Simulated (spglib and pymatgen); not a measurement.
NdBi$_{2}$IO$_{4}$: tetragonal, a = 4.0130 Å, b = 4.0130 Å, c = 9.7581 Å, α = 90.00°, β = 90.00°, γ = 90.00°.

Task: Give the spacings of the planes (320) and (2 3 -1) and the angle between them.

Result: d(320) = 1.113 Å, d(2 3 -1) = 1.106 Å, angle between normals 23.5°; both lie in the zone [-2 3 5].

Task: Compute d for (331) and (221) and their interplanar angle.

Result: d(331) = 0.941 Å, d(221) = 1.404 Å, angle between normals 2.7°; both lie in the zone [1 -1 0].

Task: Compute d for (-1 2 0) and (113) and their interplanar angle.

Result: d(-1 2 0) = 1.795 Å, d(113) = 2.138 Å, angle between normals 76.2°; both lie in the zone [2 1 -1].

Structure: Materials Project mp-549333, relaxed with DFT. (spglib and pymatgen; tolerance 0.01 Å.)
